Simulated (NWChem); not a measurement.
C2H4ClFSi; SMILES F/C(=C\[SiH3])Cl

```xyz
9

F      1.4365    -0.3642     0.0000
C      0.1077    -0.5163     0.0000
Cl    -0.3229    -2.2024     0.0000
C     -0.7328     0.5134     0.0000
Si    -0.1373     2.2933     0.0000
H     -1.7935     0.2832     0.0000
H      0.6817     2.5877    -1.2047
H     -1.3356     3.1718     0.0000
H      0.6817     2.5877     1.2047
```
Atoms are numbered in this order, from 1.

All runs: NWChem. Medium grid unless said otherwise, to which SCAN and Minnesota functionals are sensitive. All runs use the structure optimised with B3LYP/6-31G* (spherical d). B3LYP is NWChem's, with the RPA form of VWN correlation. Total energies of different functionals are on different scales.

```csv
level,energy (Ha),highest occupied level (eV),orbital gap (eV),dipole (D)
PBE/def2-TZVP,-927.6834,-6.56,4.78,0.92
B3LYP/def2-TZVP,-928.2577,-7.54,6.46,1.07
M06-2X/def2-TZVP,-928.1091,-8.97,9.00,1.19
BLYP/def2-TZVP,-928.1716,-6.41,4.77,0.95
Hartree-Fock/def2-TZVP,-925.9965,-10.42,13.19,1.29
CAM-B3LYP/def2-TZVP,-928.1707,-9.08,9.33,1.13
```
